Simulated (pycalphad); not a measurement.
CALPHAD calculation (pycalphad, COST 507 light-alloy database (1999)), 1 atm. These are 1990s assessments: newer ones move some temperatures and phases. Diffusion is slow at the low end, where real alloys seldom reach equilibrium.

**Al-42.15Ta (wt.%): equilibrium cooling sequence**

| T (°C) | phases above | phases below |
|---|---|---|
| 1524.6 | liquid | AL3M_D022 + liquid |
| 660.8 | AL3M_D022 + liquid | AL3M_D022 + fcc |

Changes were sought between steps of 75 K, so a narrower field can be missed.

Database names, with the compositions (at.%) that they take in these runs: AL3M_D022: Al 75 Ta 25.
